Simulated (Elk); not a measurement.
Worked example: self-consistent single point of Ru (P-3m1, 2 atoms in the cell) in Elk.

Method of the run: PBE, all-electron FP-LAPW, Elk's shipped species files, LAPW+lo basis in Elk.

```xyz
2
Lattice="1.3509 -2.3399 0.0000 1.3509 2.3399 0.0000 0.0000 0.0000 4.2672" Properties=species:S:1:pos:R:3 pbc="T T T"
Ru     1.3509     0.7800     1.1168
Ru     1.3509    -0.7800     3.2004
```

Reference input (self-consistent single point, DFT, PBE, all-electron FP-LAPW, Elk's shipped species files, LAPW+lo basis): xctype = 20; rgkmax = 8; swidth = 0.00367493 Ha; ngridk = 8 8 5; gmaxvr = 14 1/bohr; nxoapwlo = 1; maxscl = 100. This run's input differs from it in these lines:

```diff
@@ -16,3 +16,3 @@
 swidth
-  0.00367493
+  0.000734986
 
@@ -37,3 +37,3 @@
 ngridk
-  8 8 5
+  9 9 5
```

Output (repeated stretches shortened):

```
│ Self-consistent loop started │
│ Loop number : 1 │
 total energy                :     -9061.24977623
│ Loop number : 2 │
 total energy                :     -9061.58862801
RMS change in Kohn-Sham potential (target) :   0.1621669595     (  0.1000000000E-05)
Absolute change in total energy (target)   :   0.3388517705     (  0.1000000000E-03)
│ Loop number : 3 │
 total energy                :     -9062.01518148
RMS change in Kohn-Sham potential (target) :   0.1551028632     (  0.1000000000E-05)
Absolute change in total energy (target)   :   0.5112664153     (  0.1000000000E-03)
│ Loop number : 4 │
   [... lines left out ...]
Absolute change in total energy (target)   :   0.1211632316E-02 (  0.1000000000E-03)
│ Loop number : 14 │
 total energy                :     -9063.86231165
RMS change in Kohn-Sham potential (target) :   0.3455020309E-06 (  0.1000000000E-05)
Absolute change in total energy (target)   :   0.3271479691E-03 (  0.1000000000E-03)
│ Loop number : 15 │
 total energy                :     -9063.86231791
RMS change in Kohn-Sham potential (target) :   0.9270116819E-07 (  0.1000000000E-05)
Absolute change in total energy (target)   :   0.8804511162E-04 (  0.1000000000E-03)
Convergence targets achieved

│ Loop number : 16 │

Energies :
 Fermi                       :     0.507423983150
 total energy                :     -9063.86232039

Density of states at Fermi energy :    50.29311781
 (states/Hartree/unit cell)

Estimated indirect band gap :   0.4359795651E-03
 from k-point     41 to k-point     32
Estimated direct band gap   :   0.7841560399E-02
 at k-point     33

Charges :
 core                        :    56.00000000
 valence                     :    32.00000000
 interstitial                :    2.804987769
 muffin-tins (core leakage)
  species :    1 (Ru)
   atom    1                 :    42.59750612     (  0.1465408133E-06)
   atom    2                 :    42.59750612     (  0.1465408133E-06)
 total in muffin-tins        :    85.19501223
 total calculated charge     :    88.00650665
 total charge                :    88.00000000
 error                       :   0.6506652852E-02

│ Self-consistent loop stopped │
```

The run converged in 16 iterations. The count includes the last loop, which Elk runs after its targets are met. Against the reference run the free energy rises by 17.9 meV/atom.

The starting cell has typed, rounded lattice constants, without a prior relaxation at this level. Its lattice was rescaled by up to half a per cent. One atom was moved a little off its site on purpose. Spin polarisation is off. Values depend on the basis (sphere radii, cutoffs, local orbitals), which need not be converged. The log's line on a gap gives a spacing of levels on this mesh, which the program prints for metals too.
